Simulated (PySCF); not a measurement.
A structure optimised at r2SCAN-D4/def2-SVP, used in a PySCF frequency run:

```xyz
7

Au     0.0000     0.0000    -0.7354
C      0.0000     0.0000     3.7449
N      0.0000     0.0000     2.3289
C      0.0000     0.0000     1.1699
H     -0.9009    -0.5202     4.1012
H      0.0000     1.0403     4.1012
H      0.9009    -0.5202     4.1012
```
Charge +1, spin multiplicity 1.

Problem. Write its SMILES, formula and point group.

Solution. C[N+]#[C-]->[Au+], C2H3AuN, C3v

Problem. What are its rotational constants (standard atomic weights)?

Solution. 154.42, 1.2240, 1.2240 GHz
